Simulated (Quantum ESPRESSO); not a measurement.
# SiC(10-10), H on both faces: a series in the number of layers, part 9 of 11

What law, if any, do the results for SiC(10-10), H on both faces follow against the number of layers?

Quantum ESPRESSO 7.5; plane-wave DFT, PBE, GBRV ultrasoft pseudopotentials.

So far. Step 14 (Relaxing the ions, 6 layers): The relaxation lowers the energy by 2 meV an atom.

### 15. Self-consistent run, 6 layers

m4.f0.in reads:

```
&control
  prefix = 'm4.f0'
  outdir = './out'
  pseudo_dir = './pseudo'
  calculation = 'scf'
  tprnfor = .true.
  tefield = .true.
  dipfield = .true.
/
&system
  ibrav = 0
  nat = 28
  ntyp = 3
  ecutwfc = 40
  ecutrho = 200
  occupations = 'smearing'
  smearing = 'fd'
  degauss = 0.002
  edir = 3
  emaxpos = 0.97
  eopreg = 0.04
  eamp = 0.0
  nbnd = 54
/
&electrons
  conv_thr = 1e-09
  mixing_beta = 0.4
  electron_maxstep = 120
  mixing_mode = 'plain'
/
ATOMIC_SPECIES
  H   1.0080  h_pbe_v1.4.uspp.F.UPF
  Si  28.0850  si_pbe_v1.uspp.F.UPF
  C   12.0110  c_pbe_v1.2.uspp.F.UPF
CELL_PARAMETERS angstrom
  3.09138715100000 0.00000000000000 0.00000000000000
  0.00000000000000 5.07286053700000 0.00000000000000
  0.00000000000000 0.00000000000000 33.05303426828724
ATOMIC_POSITIONS crystal
  H   0.500000000000 0.412438668300 0.241267659800
  H   0.500000000000 0.943544475500 0.253319811700
  Si  0.500000000000 0.501486025700 0.284657224600
  C   0.500000000000 0.873344930000 0.285012708500
  Si  0.000000000000 0.000419534100 0.310896637500
  C   0.000000000000 0.374156932300 0.310902158900
  Si  0.000000000000 0.499054341600 0.364955980000
  C   0.000000000000 0.874964677200 0.364891780000
  Si  0.500000000000 -0.001086632200 0.391942361400
  C   0.500000000000 0.374936690800 0.391924149400
  Si  0.500000000000 0.499200190800 0.445953309100
  C   0.500000000000 0.875098160800 0.445978871700
  Si  0.000000000000 -0.000802340400 0.472992529600
  C   0.000000000000 0.375135752000 0.472971766700
  Si  0.000000000000 0.499197659600 0.527007470400
  C   0.000000000000 0.875135752000 0.527028233300
  Si  0.500000000000 -0.000799809200 0.554046690900
  C   0.500000000000 0.375098160800 0.554021128300
  Si  0.500000000000 0.498913367800 0.608057638600
  C   0.500000000000 0.874936690800 0.608075850600
  Si  0.000000000000 -0.000945658400 0.635044020000
  C   0.000000000000 0.374964677200 0.635108220000
  Si  0.000000000000 0.500419534100 0.689103362500
  C   0.000000000000 0.874156932300 0.689097841100
  Si  0.500000000000 0.001486025700 0.715342775400
  C   0.500000000000 0.373344930000 0.714987291500
  H   0.500000000000 0.443544475500 0.746680188300
  H   0.500000000000 0.912438668300 0.758732340200
K_POINTS automatic
  8 4 1 0 0 0
```

Launch:

```sh
> OMP_NUM_THREADS=1 mpirun -n 4 pw.x -nk 2 -in m4.f0.in > m4.f0.out
```

Log:

```text
[banner, memory and clock lines left out]
Program PWSCF v.7.5 starts
[...]
number of electrons       =       100.00
     number of Kohn-Sham states=           54
     kinetic-energy cutoff     =      40.0000  Ry
     charge density cutoff     =     200.0000  Ry
[...]
number of k points=    18  Fermi-Dirac smearing, width (Ry)=  0.0020
[...]
Dense  grid:   166985 G-vectors     FFT dimensions: (  27,  45, 288)
[...]
negative rho (up, down):  1.504E-03 0.000E+00
[...]
Starting wfcs are  100 randomized atomic wfcs
[...]
negative rho (up, down):  1.245E-03 0.000E+00
[...]
estimated scf accuracy    <       5.46521635 Ry
[...]
negative rho (up, down):  1.422E-03 0.000E+00
[...]
estimated scf accuracy    <       0.27787073 Ry
[...]
negative rho (up, down):  1.614E-03 0.000E+00
[...]
estimated scf accuracy    <       0.07400149 Ry
[...]
negative rho (up, down):  1.759E-03 0.000E+00
[...]
estimated scf accuracy    <       0.02593163 Ry
[...]
negative rho (up, down):  1.812E-03 0.000E+00
[...]
estimated scf accuracy    <       0.00693314 Ry
[...]
negative rho (up, down):  1.839E-03 0.000E+00
[...]
estimated scf accuracy    <       0.00088944 Ry
[...]
negative rho (up, down):  1.855E-03 0.000E+00
[...]
estimated scf accuracy    <       0.00019436 Ry
[...]
negative rho (up, down):  1.866E-03 0.000E+00
[...]
estimated scf accuracy    <       0.00000740 Ry
[...]
negative rho (up, down):  1.872E-03 0.000E+00
[...]
estimated scf accuracy    <       0.00000431 Ry
[...]
negative rho (up, down):  1.875E-03 0.000E+00
[...]
estimated scf accuracy    <       0.00000110 Ry
[...]
negative rho (up, down):  1.878E-03 0.000E+00
[...]
estimated scf accuracy    <       0.00000056 Ry
[...]
negative rho (up, down):  1.879E-03 0.000E+00
[...]
estimated scf accuracy    <       0.00000005 Ry
[...]
negative rho (up, down):  1.880E-03 0.000E+00
[...]
estimated scf accuracy    <       0.00000005 Ry
[...]
negative rho (up, down):  1.880E-03 0.000E+00
[...]
estimated scf accuracy    <          6.4E-09 Ry
[...]
negative rho (up, down):  1.881E-03 0.000E+00
[...]
Total length         59.9627 bohr
[...]
estimated scf accuracy    <          1.1E-09 Ry
[...]
negative rho (up, down):  1.881E-03 0.000E+00
[...]
Computed dipole along edir(3) :
        Dipole               -0.0000 Ry au,         -0.0001 Debye
        Dipole field         -0.0000 Ry au,
        Potential amp.        0.0000 Ry
        Total length         59.9627 bohr
[...]
the Fermi energy is     3.2067 ev
!    total energy              =    -258.07370174 Ry
     estimated scf accuracy    <          3.2E-10 Ry
     smearing contrib. (-TS)   =       0.00000000 Ry
     internal energy E=F+TS    =    -258.07370174 Ry
[...]
one-electron contribution =   -5666.08330475 Ry
     hartree contribution      =    2869.87048560 Ry
     xc contribution           =     -99.95812496 Ry
     ewald contribution        =    2638.09724236 Ry
     electric field correction =       0.00000000 Ry
     convergence has been achieved in  16 iterations
     negative rho (up, down):  1.881E-03 0.000E+00
[...]
Total force =     0.001745     Total SCF correction =     0.000056
[...]
```

Elapsed: 3.2 min, on 4 MPI ranks of Arm Neoverse V1, shared host; peak memory 1.2 GiB.

This step gave:

```
Fermi energy                         : 3.207 eV
dipole along the normal              : -2.08e-5 e·Å
valence top, on the run's zero       : 2.177 eV
conduction bottom, on the run's zero : 4.801 eV
gap by band count                    : 2.624 eV
```

### 16. Self-consistent run, 6 layers: field 0.1 V/Å

m4.f1.in, as its differences from the input of step 15:

```diff
@@ -1,3 +1,3 @@
 &control
-  prefix = 'm4.f0'
+  prefix = 'm4.f1'
   outdir = './out'
@@ -21,3 +21,3 @@
   eopreg = 0.04
-  eamp = 0.0
+  eamp = 0.00194469
   nbnd = 54
@@ -29,2 +29,3 @@
   mixing_mode = 'plain'
+  startingpot = 'file'
 /
```

Launch:

```sh
> cp -r out/m4.f0.save out/m4.f1.save
> OMP_NUM_THREADS=1 mpirun -n 4 pw.x -nk 2 -in m4.f1.in > m4.f1.out
```

Log:

```text
[banner, memory and clock lines left out]
Program PWSCF v.7.5 starts
[...]
number of electrons       =       100.00
     number of Kohn-Sham states=           54
     kinetic-energy cutoff     =      40.0000  Ry
     charge density cutoff     =     200.0000  Ry
[...]
number of k points=    18  Fermi-Dirac smearing, width (Ry)=  0.0020
[...]
Dense  grid:   166985 G-vectors     FFT dimensions: (  27,  45, 288)
[...]
The initial density is read from file :
[...]
negative rho (up, down):  1.881E-03 0.000E+00
[...]
Starting wfcs are  100 randomized atomic wfcs
[...]
negative rho (up, down):  1.882E-03 0.000E+00
[...]
estimated scf accuracy    <       0.01712313 Ry
[...]
negative rho (up, down):  1.882E-03 0.000E+00
[...]
estimated scf accuracy    <       0.04653540 Ry
[...]
negative rho (up, down):  1.882E-03 0.000E+00
[...]
estimated scf accuracy    <       0.00016917 Ry
[...]
negative rho (up, down):  1.881E-03 0.000E+00
[...]
estimated scf accuracy    <       0.00000643 Ry
[...]
negative rho (up, down):  1.881E-03 0.000E+00
[...]
estimated scf accuracy    <       0.00000250 Ry
[...]
negative rho (up, down):  1.881E-03 0.000E+00
[...]
estimated scf accuracy    <       0.00000010 Ry
[...]
negative rho (up, down):  1.880E-03 0.000E+00
[...]
estimated scf accuracy    <       0.00000008 Ry
[...]
negative rho (up, down):  1.880E-03 0.000E+00
[...]
estimated scf accuracy    <          7.2E-09 Ry
[...]
negative rho (up, down):  1.880E-03 0.000E+00
[...]
estimated scf accuracy    <          8.3E-09 Ry
[...]
negative rho (up, down):  1.880E-03 0.000E+00
[...]
Computed dipole along edir(3) :
        Dipole                0.2472 Ry au,          0.6284 Debye
        Dipole field          0.0009 Ry au,
        E field amplitude [Ha a.u.]:  1.9447E-03
        Potential amp.        0.1267 Ry
        Total length         59.9627 bohr
[...]
the Fermi energy is     3.2230 ev
!    total energy              =    -258.07418221 Ry
     estimated scf accuracy    <          4.9E-10 Ry
     smearing contrib. (-TS)   =       0.00000000 Ry
     internal energy E=F+TS    =    -258.07418221 Ry
[...]
one-electron contribution =   -5666.08195832 Ry
     hartree contribution      =    2869.86935100 Ry
     xc contribution           =     -99.95807530 Ry
     ewald contribution        =    2638.09724236 Ry
     electric field correction =      -0.00074196 Ry
     convergence has been achieved in  10 iterations
     negative rho (up, down):  1.880E-03 0.000E+00
[...]
Total force =     0.007623     Total SCF correction =     0.000057
[...]
```

The job ended after 2.5 min (4 MPI ranks; peak memory 1 GiB).

This step gave:

```
free energy                          : -3511.2781 eV
Fermi energy                         : 3.223 eV
dipole along the normal              : 0.1308 e·Å
valence top, on the run's zero       : 2.214 eV
conduction bottom, on the run's zero : 4.814 eV
gap by band count                    : 2.601 eV
```

[end of part 9 of 11]

[Logs are printed without paths, hosts, clocks, repeated set-up lines and the standing remarks that a program may print on its own settings, such as how far it seeks lower states.]

[Hosts, paths, dates, database ids (printed as entryN), source tags and the programs' standing remarks are cut or masked in the printed files.]

[Maps of the electrostatic potential energy from the unnamed code leave out the sawtooth potential of an applied field or a dipole correction, so their vacuum need not be flat; planar profiles and work functions include it.]
